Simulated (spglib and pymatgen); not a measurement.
Given:

```
Y3SnC
1.0
    4.88692     0.00000     0.00000
    0.00000     4.88692     0.00000
    0.00000     0.00000     4.88692
Y Sn C
3 1 1
Cartesian
  2.44346   0.00000   2.44346
  0.00000   2.44346   2.44346
  2.44346   2.44346   0.00000
  0.00000   0.00000   0.00000
  2.44346   2.44346   2.44346
```

Task: Find the space group, the conventional cell and the occupied Wyckoff positions.

Result: Cubic, point group m-3m, Pearson symbol cP5, anti-perovskite structure; the primitive cell holds 5 atoms. Sites, in one of the equivalent choices of origin:

Space group Pm-3m (No. 221); a = b = c = 4.887 Å, α = β = γ = 90.00°

```csv
atom,site,symmetry,x,y,z
Y,3c,4/mm.m,0.0000,0.5000,0.5000
Sn,1a,m-3m,0.0000,0.0000,0.0000
C,1b,m-3m,0.5000,0.5000,0.5000
```

Structure: Materials Project mp-10608, relaxed with DFT. (spglib and pymatgen; tolerance 0.01 Å.)
